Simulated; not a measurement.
# S on Ni(100): change of the work function

Aim: the work function of Ni(100) at several coverages of S (hollow site), and the dipole that each adsorbate carries.

Main program and level: unnamed code; plane-wave DFT, PBE, built-in PAW.

Most raw output is cut from this account.

## (1) The structure

The cell holds 4 atoms: 4 Ni. Its edges and angles: a = 2.489 Å, b = 2.489 Å, c = 23.280 Å, α = 90.0°, β = 90.0°, γ = 90.0°. Vacuum lies along c.

## (2) The clean slab

The bare slab comes first, as the zero from which every change is counted. The two lowest layers are held at bulk places and the upper ones relax. The dipole correction removes the false field that a one-sided slab makes across the periodic vacuum, so each face gets a flat vacuum level of its own.

The input, input.yaml:

```yaml
crystal:
  lattice:
    - [2.4890158698, 0.0, 0.0]
    - [0.0, 2.4890158698, 0.0]
    - [0.0, 0.0, 23.28]
  atoms:
    - { symbol: Ni, position: [0.5, 0.5, 0.3865979381], spin: 0.7 }
    - { symbol: Ni, position: [0.0, 0.0, 0.4621993127], spin: 0.7 }
    - { symbol: Ni, position: [0.5, 0.5, 0.5378006873], spin: 0.7 }
    - { symbol: Ni, position: [0.0, 0.0, 0.6134020619], spin: 0.7 }
magnetization:
  spin_polarized: true
kpoints:
  mp_grid: { grid: [12, 12, 1] }
hamiltonian:
  xc: pbe
scf:
  occupations: { method: fermi_dirac, width: 0.1 }
  convergence: { dr2_threshold: 1.0e-08 }
efield:
  axis: 3
  dipole_correction: true
  ramp_position: 0.97
  ramp_width: 0.06
relax:
  f_tol: 0.02
  max_steps: 60
  constraints: [{ sites: [0, 1] }]
output:
  write_potential: true
  write_density: true
  volumetric_format: npy
```

Command:

```bash
> dft run input.yaml --threads 4 --pin off --max-ram 16384MiB --backend cpu --events-out ev --progress --plain --runs-dir out
```

Wall time 45 s (4 threads of Arm Neoverse V1, shared host); peak memory 0.6 GiB; 2.9 min of CPU time.

Relaxation path:

```tsv
step	energy less that of the first step (eV)	largest force component (eV/Å)
1	0.0000	0.3940
2	-0.0065	0.2673
3	-0.0113	0.0164
```

The run keeps the 8 symmetry operations that it works with, so distortions that break them were not tested.

The atoms that moved most (Å):

```tsv
atom	dx	dy	dz	length
Ni4	0.000	0.000	-0.044	0.044
Ni3	0.000	0.000	0.022	0.022
```

The relaxed structure:

```xyz
4
Lattice="2.4890 0.0000 0.0000 0.0000 2.4890 0.0000 0.0000 0.0000 23.2800" Properties=species:S:1:pos:R:3
Ni    1.2445    1.2445    9.0000
Ni    0.0000    0.0000   10.7600
Ni    1.2445    1.2445   12.5421
Ni    0.0000    0.0000   14.2356
```

This step gave:

```
energy at zero smearing   : -23357.1315 eV
total moment              : 2.748 μB
site moments              : 0.7629, 0.6930, 0.6964, 0.7580 μB
work function, upper face : 4.883 eV
dipole along the normal   : 5.64e-6 e·Å
```

Running mean over 1.76 Å of the planar mean; the ramp of the sawtooth is left out. Table of electron's electrostatic potential energy less the Fermi level by z:

```tsv
z (Å)	electron's electrostatic potential energy less the Fermi level (eV)
3.0	4.88
3.5	4.88
4.0	4.88
4.5	4.88
5.0	4.88
5.5	4.87
6.0	4.84
6.5	4.74
7.0	4.38
7.5	2.92
8.0	-1.70
8.5	-7.37
9.0	-9.86
9.5	-10.2
10.0	-10.3
10.5	-10.3
11.0	-10.3
11.5	-10.1
12.0	-10.2
12.5	-10.4
13.0	-10.9
13.5	-11.0
14.0	-10.5
14.5	-9.08
15.0	-4.60
15.5	1.15
16.0	3.97
16.5	4.63
17.0	4.81
17.5	4.86
18.0	4.88
18.5	4.88
19.0	4.88
19.5	4.88
20.0	4.88
```

Site moment by atom:

```tsv
atom	site moment (μB)
Ni1	0.763
Ni2	0.693
Ni3	0.696
Ni4	0.758
```

The relaxation took 3 steps and lowered the energy by 0.011 eV; the largest force on the free atoms ends at 0.016 eV/Å.

The work function of the upper face is 4.88 eV.

## (3) Adsorbate added, k-mesh 4×4×1, coverage 0.111 ML

System of this step: Ni36S (S/Ni(100)). The cell holds 37 atoms: 36 Ni and 1 S. Cell: a = 7.467 Å, b = 7.467 Å, c = 24.806 Å, α = 90.0°, β = 90.0°, γ = 90.0°. Vacuum lies along c.

The clean slab as it ended is repeated in the plane and the adsorbate is set on one face; the cell's size fixes the coverage, and the k-mesh shrinks with it to keep the sampling density about even. Adsorbate and upper layers relax, since the dipole depends on the height.

The input, input.yaml:

```yaml
crystal:
  lattice:
    - [7.4670476094, 0.0, 0.0]
    - [0.0, 7.4670476094, 0.0]
    - [0.0, 0.0, 24.8059291211]
  atoms:
    - { symbol: Ni, position: [0.1666666667, 0.1666666667, 0.3628164846], spin: 0.76 }
    - { symbol: Ni, position: [0.0, 0.0, 0.4337672638], spin: 0.69 }
    - { symbol: Ni, position: [0.1666666667, 0.1666666667, 0.505610933], spin: 0.7 }
    - { symbol: Ni, position: [0.0, 0.0, 0.5738797985], spin: 0.76 }
    - { symbol: Ni, position: [0.1666666667, 0.5, 0.3628164846], spin: 0.76 }
    - { symbol: Ni, position: [0.0, 0.3333333333, 0.4337672638], spin: 0.69 }
    - { symbol: Ni, position: [0.1666666667, 0.5, 0.505610933], spin: 0.7 }
    - { symbol: Ni, position: [0.0, 0.3333333333, 0.5738797985], spin: 0.76 }
[... 25 atom lines left out ...]
    - { symbol: Ni, position: [0.6666666667, 0.6666666667, 0.4337672638], spin: 0.69 }
    - { symbol: Ni, position: [0.8333333333, 0.8333333333, 0.505610933], spin: 0.7 }
    - { symbol: Ni, position: [0.6666666667, 0.6666666667, 0.5738797985], spin: 0.76 }
    - { symbol: S, position: [0.1666666667, 0.1666666667, 0.6371835154] }
magnetization:
  spin_polarized: true
kpoints:
  mp_grid: { grid: [4, 4, 1] }
hamiltonian:
  xc: pbe
scf:
  occupations: { method: fermi_dirac, width: 0.1 }
  convergence: { dr2_threshold: 1.0e-08 }
efield:
  axis: 3
  dipole_correction: true
  ramp_position: 0.97
  ramp_width: 0.06
relax:
  f_tol: 0.02
  max_steps: 60
  constraints:
    - { sites: [0, 1, 4, 5, 8, 9, 12, 13, 16, 17, 20, 21, 24, 25, 28, 29, 32, 33] }
output:
  write_potential: true
  write_density: true
  volumetric_format: npy
```

Elapsed: 43 min, on 4 threads; peak memory 11 GiB; 2.8 h of CPU time.

Relaxation path:

```tsv
step	energy less that of the first step (eV)	largest force component (eV/Å)
1	0.0000	2.0579
2	-0.1988	1.4252
3	-0.3684	0.1975
4	-0.3727	0.0415
5	-0.3730	0.0060
```

The run keeps the 8 symmetry operations that it works with, so distortions that break them were not tested.

The atoms that moved most (Å):

```tsv
atom	dx	dy	dz	length
S37	0.000	0.000	-0.244	0.244
Ni4	-0.022	-0.022	0.066	0.073
Ni16	0.022	-0.022	0.066	0.073
Ni8	-0.022	0.022	0.066	0.073
Ni20	0.022	0.022	0.066	0.073
Ni3	0.000	0.000	-0.036	0.036
Ni28	0.000	-0.004	-0.013	0.013
Ni12	-0.004	0.000	-0.013	0.013
```

Final coordinates:

```
Ni S
1.0
     7.46705    0.00000    0.00000
     0.00000    7.46705    0.00000
     0.00000    0.00000   24.80593
Ni S
36 1
Direct
  0.16667 0.16667 0.36282
  0.00000 0.00000 0.43377
  0.16667 0.16667 0.50416
  0.99708 0.99708 0.57655
  0.16667 0.50000 0.36282
  0.00000 0.33333 0.43377
  0.16667 0.49940 0.50546
  0.99708 0.33625 0.57655
  0.16667 0.83333 0.36282
  0.00000 0.66667 0.43377
  0.16667 0.83394 0.50546
  0.99946 0.66667 0.57337
  0.50000 0.16667 0.36282
  0.33333 0.00000 0.43377
  0.49940 0.16667 0.50546
  0.33625 0.99708 0.57655
  0.50000 0.50000 0.36282
  0.33333 0.33333 0.43377
  0.49964 0.49964 0.50541
  0.33625 0.33625 0.57655
  0.50000 0.83333 0.36282
  0.33333 0.66667 0.43377
  0.49964 0.83369 0.50541
  0.33388 0.66667 0.57337
  0.83333 0.16667 0.36282
  0.66667 0.00000 0.43377
  0.83394 0.16667 0.50546
  0.66667 0.99946 0.57337
  0.83333 0.50000 0.36282
  0.66667 0.33333 0.43377
  0.83369 0.49964 0.50541
  0.66667 0.33388 0.57337
  0.83333 0.83333 0.36282
  0.66667 0.66667 0.43377
  0.83369 0.83369 0.50541
  0.66667 0.66667 0.57344
  0.16667 0.16667 0.62736
```

Numbers from this step:

| Quantity | Value |
| --- | --- |
| energy at zero smearing | -211119.0770 eV |
| total moment | 23.29 μB |
| work function, upper face | 5.014 eV |
| work function, lower face | 4.882 eV |
| dipole along the normal | -0.04076 e·Å |
| step between the vacuum levels | 0.1323 eV |

Running mean over 1.76 Å of the planar mean; the ramp of the sawtooth is left out. Electron's electrostatic potential energy less the Fermi level against z:

```tsv
z (Å)	electron's electrostatic potential energy less the Fermi level (eV)
3.5	4.88
4.0	4.88
4.5	4.88
5.0	4.88
5.5	4.87
6.0	4.84
6.5	4.74
7.0	4.38
7.5	2.92
8.0	-1.70
8.5	-7.38
9.0	-9.86
9.5	-10.2
10.0	-10.3
10.5	-10.3
11.0	-10.3
11.5	-10.2
12.0	-10.3
12.5	-10.4
13.0	-10.6
13.5	-10.7
14.0	-10.4
14.5	-9.67
15.0	-5.84
15.5	-0.323
16.0	2.82
16.5	4.02
17.0	4.70
17.5	4.95
18.0	5.00
18.5	5.01
19.0	5.01
19.5	5.01
20.0	5.01
20.5	5.01
21.0	5.01
21.5	5.01
```

Site moment by element, in μB:

```tsv
element	atoms	mean	spread (r.m.s.)	least	largest
Ni	36	0.684	0.092	0.446	0.764
S	1	0.023	0.000	0.023	0.023
```

The atoms farthest from the mean of their element:

```tsv
atom	x, y, z (Å)	site moment (μB)
Ni16	2.51, -0.02, 14.30	0.446
Ni8	-0.02, 2.51, 14.30	0.446
Ni20	2.51, 2.51, 14.30	0.446
Ni4	-0.02, -0.02, 14.30	0.446
Ni36	4.98, 4.98, 14.22	0.764
Ni1	1.24, 1.24, 9.00	0.762
Ni21	3.73, 6.22, 9.00	0.761
Ni17	3.73, 3.73, 9.00	0.761
```

The relaxation took 5 steps and lowered the energy by 0.37 eV; the largest force on the free atoms ends at 0.0060 eV/Å.

The covered face has 5.01 eV, +0.13 eV against the clean one; the bare back face has moved by -0.00 eV, a measure of how thin the slab is.

## (4) The covered slab, k-mesh 6×6×1, coverage 0.25 ML

System of this step: Ni16S (S/Ni(100)). The cell holds 17 atoms: 16 Ni and 1 S. Cell: a = 4.978 Å, b = 4.978 Å, c = 24.806 Å, α = 90.0°, β = 90.0°, γ = 90.0°. Vacuum lies along c.

Another coverage, to see how the dipoles act on each other as their distance changes.

The input, input.yaml:

```yaml
crystal:
  lattice:
    - [4.9780317396, 0.0, 0.0]
    - [0.0, 4.9780317396, 0.0]
    - [0.0, 0.0, 24.8059291211]
  atoms:
    - { symbol: Ni, position: [0.25, 0.25, 0.3628164846], spin: 0.76 }
    - { symbol: Ni, position: [0.0, 0.0, 0.4337672638], spin: 0.69 }
    - { symbol: Ni, position: [0.25, 0.25, 0.505610933], spin: 0.7 }
    - { symbol: Ni, position: [0.0, 0.0, 0.5738797985], spin: 0.76 }
    - { symbol: Ni, position: [0.25, 0.75, 0.3628164846], spin: 0.76 }
    - { symbol: Ni, position: [0.0, 0.5, 0.4337672638], spin: 0.69 }
    - { symbol: Ni, position: [0.25, 0.75, 0.505610933], spin: 0.7 }
    - { symbol: Ni, position: [0.0, 0.5, 0.5738797985], spin: 0.76 }
    - { symbol: Ni, position: [0.75, 0.25, 0.3628164846], spin: 0.76 }
    - { symbol: Ni, position: [0.5, 0.0, 0.4337672638], spin: 0.69 }
    - { symbol: Ni, position: [0.75, 0.25, 0.505610933], spin: 0.7 }
    - { symbol: Ni, position: [0.5, 0.0, 0.5738797985], spin: 0.76 }
    - { symbol: Ni, position: [0.75, 0.75, 0.3628164846], spin: 0.76 }
    - { symbol: Ni, position: [0.5, 0.5, 0.4337672638], spin: 0.69 }
    - { symbol: Ni, position: [0.75, 0.75, 0.505610933], spin: 0.7 }
    - { symbol: Ni, position: [0.5, 0.5, 0.5738797985], spin: 0.76 }
    - { symbol: S, position: [0.25, 0.25, 0.6371835154] }
magnetization:
  spin_polarized: true
kpoints:
  mp_grid: { grid: [6, 6, 1] }
hamiltonian:
  xc: pbe
scf:
  occupations: { method: fermi_dirac, width: 0.1 }
  convergence: { dr2_threshold: 1.0e-08 }
efield:
  axis: 3
  dipole_correction: true
  ramp_position: 0.97
  ramp_width: 0.06
relax:
  f_tol: 0.02
  max_steps: 60
  constraints: [{ sites: [0, 1, 4, 5, 8, 9, 12, 13] }]
output:
  dos: { projected: true, e_range: [-8, 4] }
  write_potential: true
  write_density: true
  volumetric_format: npy
  elf: true
```

It took 9.9 min on 4 threads; peak memory 3.7 GiB.

The steps of the relaxation:

```tsv
step	energy less that of the first step (eV)	largest force component (eV/Å)
1	0.0000	2.0767
2	-0.1892	1.4160
3	-0.3412	0.1895
4	-0.3452	0.0272
5	-0.3453	0.0074
```

The run keeps the 8 symmetry operations that it works with, so distortions that break them were not tested.

The atoms that moved most (Å):

```tsv
atom	dx	dy	dz	length
S17	0.000	0.000	-0.247	0.247
Ni3	0.000	0.000	-0.051	0.051
Ni16	0.014	0.014	0.047	0.051
Ni12	0.014	-0.014	0.047	0.051
Ni8	-0.014	0.014	0.047	0.051
Ni4	-0.014	-0.014	0.047	0.051
Ni7	0.000	0.000	-0.007	0.007
Ni11	0.000	0.000	-0.007	0.007
```

Final coordinates:

```xyz
17
Lattice="4.9780 0.0000 0.0000 0.0000 4.9780 0.0000 0.0000 0.0000 24.8059" Properties=species:S:1:pos:R:3
Ni    1.2445    1.2445    9.0000
Ni    0.0000    0.0000   10.7600
Ni    1.2445    1.2445   12.4908
Ni   -0.0137   -0.0137   14.2825
Ni    1.2445    3.7335    9.0000
Ni    0.0000    2.4890   10.7600
Ni    1.2445    3.7335   12.5350
Ni   -0.0137    2.5027   14.2825
Ni    3.7335    1.2445    9.0000
Ni    2.4890    0.0000   10.7600
Ni    3.7335    1.2445   12.5350
Ni    2.5027   -0.0137   14.2825
Ni    3.7335    3.7335    9.0000
Ni    2.4890    2.4890   10.7600
Ni    3.7335    3.7335   12.5432
Ni    2.5027    2.5027   14.2825
S     1.2445    1.2445   15.5592
```

Numbers from this step:

```yaml
energy_at_zero_smearing: -94333.4028 eV
total_moment: 9.689 μB
work_function_upper_face: 5.168 eV
work_function_lower_face: 4.891 eV
dipole_along_the_normal: -0.03795 e·Å
step_between_the_vacuum_levels: 0.2771 eV
```

The density of states has structure finer than the step of the table below, so its rows give means over 0.5 eV, whole bins alone (the curve runs from -8 to 1.98 eV). Peaks (eV: height): total -2.95: 57.3, -2.26: 57.2, -2.20: 59.0, -1.62: 61.0, -1.44: 62.1, -0.84: 61.2, -0.60: 61.1; up -3.37: 34.9, -2.26: 37.9, -2.20: 43.7, -1.92: 34.0, -1.62: 35.1, -0.84: 35.1, -0.60: 41.3; down -2.44: 38.2, -1.56: 38.1, -1.44: 41.8, -1.05: 31.2, -0.96: 31.7, -0.03: 38.7, 0.21: 33.6.

Table of density of states by energy, zero at the Fermi level; means over each step; values in states/eV a cell:

```tsv
energy (eV)	total	up	down
-7.5	1.17	0.590	0.581
-7.0	1.18	0.598	0.586
-6.5	2.78	1.42	1.36
-6.0	3.23	1.65	1.58
-5.5	5.28	2.96	2.32
-5.0	7.61	4.09	3.53
-4.5	10.3	6.41	3.89
-4.0	16.3	10.2	6.12
-3.5	23.8	15.5	8.30
-3.0	30.9	15.8	15.1
-2.5	32.6	18.1	14.5
-2.0	39.6	23.2	16.4
-1.5	44.9	23.6	21.4
-1.0	51.7	28.6	23.1
-0.5	42.1	19.1	23.0
0.0	30.2	4.75	25.4
0.5	11.8	2.71	9.04
1.0	6.03	3.03	2.99
1.5	6.20	2.87	3.33
```

Projected DOS per atom over height of the atomic layer and energy from the Fermi level. Layers: Ni4 Ni4 Ni4 Ni4 S from below.

Ten even steps from '0' (0.02 states/eV) to '9' (4.00 states/eV), each cell a mean:
```
00000
00000
00000
22211
54441
75670
96580
86670
64460
56651
34441
24431
24310
12211
01103
00016
00003
00001
00000
00000
00000
00000
```
Columns: height of the atomic layer (Å) from 9 to 15.6 (not evenly spaced); rows upwards: energy from the Fermi level (eV) from -7.96 to 1.95.

Projected DOS per atom, spin up over height of the atomic layer and energy from the Fermi level. Layers: Ni4 Ni4 Ni4 Ni4 S from below.

Ten even steps from '_' (0.01 states/eV) to '@' (2.29 states/eV), each cell a mean:
```
__________
__________
__________
__________
____......
==++++++__
@@**++%%__
##++++**__
##----++__
**##****__
========..
::--==::..
::++++::__
..--::____
__....__::
______..++
________--
__________
__________
__________
__________
__________
```
Columns: height of the atomic layer (Å) from 9 to 15.6 (not evenly spaced); rows upwards: energy from the Fermi level (eV) from -7.96 to 1.95.

Projected DOS per atom, spin down over height of the atomic layer and energy from the Fermi level. Layers: Ni4 Ni4 Ni4 Ni4 S from below.

Ten even steps from '0' (0.01 states/eV) to '9' (1.89 states/eV), each cell a mean:
```
01000
00000
00001
54431
97760
95670
96580
86670
45560
45451
23441
25521
12210
12211
00104
00017
00002
00001
00000
00000
00000
00000
```
Columns: height of the atomic layer (Å) from 9 to 15.6 (not evenly spaced); rows upwards: energy from the Fermi level (eV) from -7.96 to 1.95.

Site moment by atom:

```tsv
atom	site moment (μB)
Ni1	0.799
Ni2	0.698
Ni3	0.772
Ni4	0.425
Ni5	0.744
Ni6	0.698
Ni7	0.676
Ni8	0.425
Ni9	0.744
Ni10	0.698
Ni11	0.676
Ni12	0.425
Ni13	0.776
Ni14	0.698
Ni15	0.501
Ni16	0.425
S17	0.027
```

Spin density in the ca plane at fractional y = 0.250, with atoms of Ni and S within 0.2 Å of it.

Ten even steps from '0' (0.0 e/Å³) to '9' (2.4 e/Å³), each cell a mean:
```
00000000000000000000000000000000000000000000
00000010000000000000000000000000000000000000
00000272000000045100000000000000000000000000
00000272000000045100000000000000000000000000
00000010000000001000000000000000000000000000
00000000000000000000000000000000000000000000
00000000000000000000000000000000000000000000
00000000000000000000000000000000000000000000
00000131000000033000000000000000000000000000
00000393000000177100000000000000000000000000
00000131000000022000000000000000000000000000
00000000000000000000000000000000000000000000
00000000000000000000000000000000000000000000
```
Columns run along c (16.0 Å, from fractional 0.28 to 0.92 of the cell), rows up along a (5.0 Å). Atoms in or near the plane, at fractional coordinates: Ni at (0.36, 0.25), Ni at (0.50, 0.25), Ni at (0.36, 0.75), Ni at (0.51, 0.75), S at (0.63, 0.25).

ELF in the ca plane at fractional y = 0.250, with atoms of Ni and S within 0.2 Å of it. It is the smooth field of the valence electrons, not physical close to the nuclei.

Values, 7 rows by 16 columns, each cell a mean:
```
0.09 0.18 0.23 0.25 0.26 0.23 0.23 0.25 0.23 0.17 0.04 0.00 0.00 0.00 0.00 0.00
0.07 0.22 0.48 0.22 0.22 0.42 0.31 0.25 0.15 0.03 0.00 0.00 0.00 0.00 0.00 0.00
0.09 0.18 0.27 0.24 0.25 0.25 0.23 0.25 0.19 0.10 0.02 0.00 0.00 0.00 0.00 0.00
0.10 0.22 0.22 0.27 0.27 0.23 0.25 0.25 0.53 0.59 0.26 0.02 0.00 0.00 0.00 0.00
0.09 0.19 0.35 0.22 0.23 0.32 0.24 0.31 0.59 0.81 0.59 0.08 0.00 0.00 0.00 0.00
0.08 0.21 0.42 0.22 0.23 0.38 0.26 0.32 0.49 0.79 0.63 0.09 0.00 0.00 0.00 0.00
0.10 0.21 0.22 0.26 0.27 0.23 0.24 0.26 0.62 0.71 0.35 0.04 0.00 0.00 0.00 0.00
```
Columns run along c (16.0 Å, from fractional 0.28 to 0.92 of the cell), rows up along a (5.0 Å). Atoms in or near the plane, at fractional coordinates: Ni at (0.36, 0.25), Ni at (0.50, 0.25), Ni at (0.36, 0.75), Ni at (0.51, 0.75), S at (0.63, 0.25).

Valence density in the ca plane at fractional y = 0.250, with atoms of Ni and S within 0.2 Å of it. It is the smooth field of the valence electrons, not physical close to the nuclei.

Ten steps, logarithmic in the rise over the least value, from '0' (0 e/Å³) to '9' (45 e/Å³), each cell a mean:
```
00000111111111111111100000000000000000000000
00001454110001255310000000000000000000000000
00003797310001589620000000000000000000000000
00003797310001589620000000000000000000000000
00001454110001255310000000000000000000000000
00000111111111111111110000000000000000000000
00000111111111111101111110000000000000000000
00001232110011133110111221100000000000000000
00002685210001477410012222200000000000000000
00003897310001699510012212210000000000000000
00002675210001477410012222200000000000000000
00001232110011122110111221100000000000000000
00000111111111111101111110000000000000000000
```
Columns run along c (16.0 Å, from fractional 0.28 to 0.92 of the cell), rows up along a (5.0 Å). Atoms in or near the plane, at fractional coordinates: Ni at (0.36, 0.25), Ni at (0.50, 0.25), Ni at (0.36, 0.75), Ni at (0.51, 0.75), S at (0.63, 0.25).

The relaxation took 5 steps and lowered the energy by 0.35 eV; the largest force on the free atoms ends at 0.0074 eV/Å.

By hand: a sheet of dipoles makes a step −p/(ε₀A) in the electron's potential. With e/ε₀ = 180.95 V·Å, p = -0.03795 e·Å and A = 24.78 Å², that is −180.95 × (-0.03795) / 24.78 = +0.277 eV, and the two vacuum levels of the run differ by +0.277 eV.

The covered face has 5.17 eV, +0.29 eV against the clean one; the bare back face has moved by +0.01 eV, a measure of how thin the slab is.

(Continued in part 2 of 2.)

[Logs are printed without paths, hosts, clocks, repeated set-up lines and the standing remarks that a program may print on its own settings, such as how far it seeks lower states.]

[Hosts, paths, dates, database ids (printed as entryN), source tags and the programs' standing remarks are cut or masked in the printed files.]

[Maps of the electrostatic potential energy from the program leave out the sawtooth potential of an applied field or a dipole correction, so their vacuum need not be flat; planar profiles and work functions include it.]
